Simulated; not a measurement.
## Quick settings and what they miss: Ti (P1, 4 atoms in the cell)

Self-consistent single point.

```
CELL_PARAMETERS angstrom
      2.93726     0.00000     0.00000
     -1.46863     2.54374     0.00000
      0.00000     0.00000     9.45065
ATOMIC_POSITIONS crystal
  Ti 0.97253 0.98027 0.99566
  Ti 0.99668 0.00863 0.50066
  Ti 0.34654 0.66759 0.25348
  Ti 0.68425 0.34351 0.75020
```

Method of the run: PBE, PAW files (plane waves).

Base settings: basis.ecutwfc = 420 eV; kpoints.mp_grid.grid = 11 11 3; kpoints.mp_grid.shift = 0.5 0.5 0.5; hamiltonian.xc = pbe; hamiltonian.pseudopotentials = {kind: paw} (the program's default PAW files); scf.occupations.method = methfessel_paxton; scf.occupations.width = 0.2 eV.

Tight run (finer mesh or higher cutoff; not a proven limit): basis.ecutwfc: 420 eV → 590 eV; kpoints.mp_grid.grid: 11 11 3 → 15 15 5; scf.convergence.dr2_threshold: default (1e-07 eV) → 1e-09 eV. It gave Fermi level (on the code's own zero) 12.96 eV; pressure -1.10 GPa; largest force (vector length) 0.202 eV/Å.

Quick runs, as changes from the base:
- A: the base itself
- B: kpoints.mp_grid.grid: 11 11 3 → 4 4 4; scf.occupations.method: methfessel_paxton → gaussian; scf.occupations.width: 0.2 eV → 0.5 eV
- C: basis.ecutwfc: 420 eV → 210 eV; kpoints.mp_grid.grid: 11 11 3 → 4 4 4; scf.convergence.dr2_threshold: default (1e-07 eV) → 0.001 eV
- D: basis.ecutwfc: 420 eV → 335 eV; kpoints.mp_grid.grid: 11 11 3 → 2 2 2; scf.occupations.method: methfessel_paxton → fermi_dirac
- E: basis.ecutwfc: 420 eV → 335 eV; kpoints.mp_grid.grid: 11 11 3 → 6 6 6
- F: basis.ecutwfc: 420 eV → 210 eV; kpoints.mp_grid.grid: 11 11 3 → 8 8 8; scf.occupations.method: methfessel_paxton → gaussian; scf.occupations.width: 0.2 eV → 0.272 eV

Energies are extrapolated to zero smearing width, which holds to low order in the width alone.

The count of work is k-points × plane waves × bands × iterations; it is no time. 

Pressures in the table are the program's without its Pulay estimate, at a fixed set of plane waves; the tight run's value above holds the estimate.

The starting cell was generated: these elements placed on a structure prototype, without a prior relaxation; it need not be a known phase or ordering of this composition. Its atoms were displaced at random from the sites of space group no. 194. Spin polarisation is off.

```csv
run,energy less tight (meV/atom),pressure less tight (GPa),largest miss in a force vector (eV/Å),count of work / tight
A,2.3,0.00,0.005,0.17
B,0.5,0.73,0.065,0.027
C,2193.0,-100.82,0.209,0.0069
D,181.2,4.13,0.266,0.0030
E,8.0,-0.79,0.032,0.075
F,2168.3,-100.20,0.265,0.088
```

Among the runs at the tight run's level, the energy misses run from 0.5 to 2193.0 meV/atom.

Keys are those of the program.
